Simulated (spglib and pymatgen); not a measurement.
```
Cs7O
1.0
   16.68373     0.00000     0.00000
   -8.34186    14.44853     0.00000
    0.00000     0.00000     9.32176
Cs O
21 3
Direct
  0.44390   0.22195   0.50000
  0.77805   0.22195   0.50000
  0.77805   0.55610   0.50000
  0.47815   0.95630   0.21750
  0.04370   0.52185   0.78250
  0.47815   0.52185   0.21750
  0.47815   0.95630   0.78250
  0.04370   0.52185   0.21750
  0.47815   0.52185   0.78250
  0.88315   0.11685   0.00000
  0.88315   0.76630   0.00000
  0.23370   0.11685   0.00000
  0.11550   0.88450   0.50000
  0.11550   0.23100   0.50000
  0.76900   0.88450   0.50000
  0.56020   0.78010   0.00000
  0.21990   0.78010   0.00000
  0.21990   0.43980   0.00000
  0.33333   0.66667   0.20210
  0.33333   0.66667   0.79790
  0.66667   0.33333   0.00000
  0.41390   0.82780   0.00000
  0.17220   0.58610   0.00000
  0.41390   0.58610   0.00000
```

**Question.** Find the space group, the conventional cell and the occupied Wyckoff positions.

**Answer.** Hexagonal, point group -6m2, Pearson symbol hP24; the primitive cell holds 24 atoms. Sites, in one of the equivalent choices of origin:

Space group P-6m2 (No. 187); a = 16.6837 Å, b = 16.6837 Å, c = 9.3218 Å, α = 90.00°, β = 90.00°, γ = 120.00°

```
atom  site  symmetry       x       y       z
----  ----  --------  ------  ------  ------
Cs      3k       mm2  0.4439  0.2219  0.5000
Cs      6n       .m.  0.0437  0.5219  0.2175
Cs      3j       mm2  0.2337  0.1169  0.0000
Cs      3k       mm2  0.1155  0.2310  0.5000
Cs      3j       mm2  0.2199  0.4398  0.0000
Cs      2h       3m.  0.3333  0.6667  0.2021
Cs      1e      -6m2  0.6667  0.3333  0.0000
O       3j       mm2  0.1722  0.5861  0.0000
```

Structure: Materials Project mp-561735, relaxed with DFT. (spglib and pymatgen; tolerance 0.01 Å.)
